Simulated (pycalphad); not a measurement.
Source of the numbers: pycalphad with the COST 507 light-alloy database (1999); pressure 1 atm. The database dates from 1999; later assessments differ in places, in temperatures and in the compounds included. Kinetics are ignored, which matters at the lower temperatures.

# Ti-88Nb (at.%): equilibrium cooling sequence

```tsv
T (K)	phases above	phases below
2636.2	liquid	bcc + liquid
2565.5	bcc + liquid	bcc
746.2	bcc	bcc + hcp
```

Changes were sought between steps of 100 K, so a narrower field can be missed.
